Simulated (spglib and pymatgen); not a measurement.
Pr(Al$_{5}$Os)$_{2}$: one structure

Space group Cmcm (No. 63); a = 9.1075 Å, b = 10.2518 Å, c = 9.1576 Å, α = β = γ = 90.00°

```
atom  site  symmetry       x       y       z
----  ----  --------  ------  ------  ------
Pr      4c       m2m  0.0000  0.1248  0.7500
Al      8f       m..  0.0000  0.6226  0.0495
Al      8e       2..  0.2277  0.0000  0.0000
Al      8f       m..  0.0000  0.1617  0.1022
Al      8g       ..m  0.2756  0.1341  0.2500
Al      8g       ..m  0.1489  0.3679  0.2500
Os      8d        -1  0.2500  0.2500  0.0000
```

Primitive lattice vectors (Å):
```
 4.5537  -5.1259   0.0000
 4.5537   5.1259   0.0000
 0.0000   0.0000   9.1576
```

Give the reciprocal lattice vectors (with 2π) and the volume of the Brillouin zone.

rows in 1/Å:
```
 0.6899  -0.6129   0.0000
 0.6899   0.6129   0.0000
 0.0000   0.0000   0.6861
```

Zone volume 0.5802 Å⁻³.

Reduce the Γ-centred 8×8×6 Monkhorst–Pack mesh by symmetry and time reversal: how many points are left?

84 of 384.

The structure is the DFT-relaxed one (GGA, GGA+U or r2SCAN) of Materials Project entry mp-1209309. By spglib and pymatgen, symprec 0.01 Å.
